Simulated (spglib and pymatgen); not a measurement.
```yaml
crystal:
  lattice:
    - [4.80218, 2.77254, 3.04954]
    - [-4.80218, 2.77254, 3.04954]
    - [0.00000, -5.54508, 3.04954]
  atoms:
    - { symbol: Tm, position: [0.38861, 0.68220, 0.85597] }
    - { symbol: Tm, position: [0.61139, 0.31780, 0.14403] }
    - { symbol: Tm, position: [0.85597, 0.38861, 0.68220] }
    - { symbol: Tm, position: [0.14403, 0.61139, 0.31780] }
    - { symbol: Tm, position: [0.68220, 0.85597, 0.38861] }
    - { symbol: Tm, position: [0.31780, 0.14403, 0.61139] }
    - { symbol: W, position: [0.00000, 0.00000, 0.00000] }
    - { symbol: O, position: [0.03527, 0.70094, 0.92081] }
    - { symbol: O, position: [0.96473, 0.29906, 0.07919] }
    - { symbol: O, position: [0.92081, 0.03527, 0.70094] }
    - { symbol: O, position: [0.07919, 0.96473, 0.29906] }
    - { symbol: O, position: [0.70094, 0.92081, 0.03527] }
    - { symbol: O, position: [0.29906, 0.07919, 0.96473] }
    - { symbol: O, position: [0.17731, 0.42971, 0.58956] }
    - { symbol: O, position: [0.82269, 0.57029, 0.41044] }
    - { symbol: O, position: [0.58956, 0.17731, 0.42971] }
    - { symbol: O, position: [0.41044, 0.82269, 0.57029] }
    - { symbol: O, position: [0.42971, 0.58956, 0.17731] }
    - { symbol: O, position: [0.57029, 0.41044, 0.82269] }
```

Task: Give the reciprocal lattice vectors (with 2π) and the volume of the Brillouin zone.

Result: rows in 1/Å:
```
 0.6542   0.3777   0.6868
-0.6542   0.3777   0.6868
 0.0000  -0.7554   0.6868
```

Zone volume 1.018 Å⁻³.

Task: Reduce the Γ-centred 6×6×6 Monkhorst–Pack mesh by symmetry and time reversal: how many points are left?

Result: 40 of 216.

Coordinates from mp-756123 of the Materials Project (computed, not measured). By spglib and pymatgen, symprec 0.01 Å.
